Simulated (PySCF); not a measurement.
Stepwise substitution at one centre (In F-NH2). All species are isolated molecules in the gas phase. One relaxed conformer stands for each flexible species; it need not be the lowest. Strings in code marks are SMILES.

Method: PBE-D3(BJ)/def2-TZVP // r2SCAN-D4/def2-TZVP (PySCF). Excitations are Tamm–Dancoff values on a coarser integration grid. The basis has no diffuse functions, so Rydberg states are missing or too high.

```
species                                             S1 excitation (TDA) (eV)  HOMO–LUMO gap (eV)  S1 oscillator strength
--------------------------------------------------  ------------------------  ------------------  ----------------------
0 of 3 F replaced by NH2 (`[F][In]([F])[F]`)                            5.05                4.78                   0.000
1 of 3 F replaced by NH2                                                4.30                3.82                   0.045
2 of 3 F replaced by NH2 (`[NH2][In]([NH2])[F]`)                        4.25                4.01                       ?
3 of 3 F replaced by NH2 (`[NH2][In]([NH2])[NH2]`)                         ?                   ?                   0.003
```

Q: Some entries are withheld; supply them.

A: 
- 2 of 3 F replaced by NH2 (`[NH2][In]([NH2])[F]`), S1 oscillator strength: 0.004
- 3 of 3 F replaced by NH2 (`[NH2][In]([NH2])[NH2]`), S1 excitation (TDA) (eV): 4.15
- 3 of 3 F replaced by NH2 (`[NH2][In]([NH2])[NH2]`), HOMO–LUMO gap (eV): 3.86
